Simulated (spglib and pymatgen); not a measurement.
## Ce$_{4}$Se$_{3}$N$_{2}$ structure problem

This cell was written in a non-standard basis with a shifted origin.

```xyz
36
Lattice="0.0000 11.3847 10.9266 7.0219 -11.3847 10.9266 7.0219 0.0000 10.9266" Properties=species:S:1:pos:R:3 pbc="T T T"
Ce     8.9477     4.5795    22.1823
Ce     3.6187     8.0225    13.6705
Ce    10.2924    -1.1129    20.7295
Ce     6.7815    -1.1129    14.5623
Ce     6.2297     4.5795    20.0256
Ce     2.3705     2.3301     8.2072
Ce     7.5745    -1.1129    18.5728
Ce     5.4367     4.5795    13.1095
Ce     9.7407    -6.8052    15.2662
Ce     9.3924    -4.5558    19.1339
Ce     5.8815     6.8289    16.1579
Ce     5.8815     2.3301    16.1579
Ce     4.0635    10.2719    16.7190
Ce    10.6407     1.1365    24.5972
Ce     7.1297     1.1365    21.6212
Ce     7.1297     8.0225    21.6212
N      8.6587     0.3502    19.9980
N      4.3525     6.0426    14.5347
N      7.8635     3.1165    20.7570
N      5.1477     0.3502    15.2937
N      7.8635     6.0426    20.7570
N      8.6587    -2.5759    19.9980
N      4.3525     3.1165    14.5347
N     12.1696    -2.5759    26.2203
Se    11.3221    -4.8851    21.8772
Se     5.2001     8.3517    18.8778
Se     0.6979     4.5795     6.5546
Se    12.2220     0.8073    29.8045
Se    11.2308    -6.8052    17.8105
Se     7.8111    -4.8851    13.4145
Se     4.3002     2.6594    10.9506
Se     5.2914    -1.1129    12.0179
Se     8.7110    -3.0330    16.4139
Se     7.8111    -8.7254    13.4145
Se     1.6891     0.8073     5.4872
Se     8.8023    -1.1129    23.2739
```

Q: Find the space group, the conventional cell and the occupied Wyckoff positions.

A: Orthorhombic, point group mmm, Pearson symbol oP36; the primitive cell holds 36 atoms. Sites, in one of the equivalent choices of origin:

Space group Pnma (No. 62); a = 7.0219 Å, b = 11.3847 Å, c = 10.9266 Å, α = 90.00°, β = 90.00°, γ = 90.00°

```json
[
 {"atom": "Ce", "site": "4c", "symmetry": ".m.", "x": "0.0978", "y": "0.7500", "z": "0.3348"},
 {"atom": "Ce", "site": "4c", "symmetry": ".m.", "x": "0.2893", "y": "0.2500", "z": "0.4678"},
 {"atom": "Ce", "site": "8d", "symmetry": "1", "x": "0.3389", "y": "0.0524", "z": "0.1138"},
 {"atom": "Se", "site": "4c", "symmetry": ".m.", "x": "0.0771", "y": "0.2500", "z": "0.2349"},
 {"atom": "Se", "site": "8d", "symmetry": "1", "x": "0.0641", "y": "0.0813", "z": "0.8628"},
 {"atom": "N", "site": "8d", "symmetry": "1", "x": "0.0566", "y": "0.1215", "z": "0.5347"}
]
```

Coordinates from mp-1202693 of the Materials Project (computed, not measured). Analysis: spglib and pymatgen, 0.01 Å.
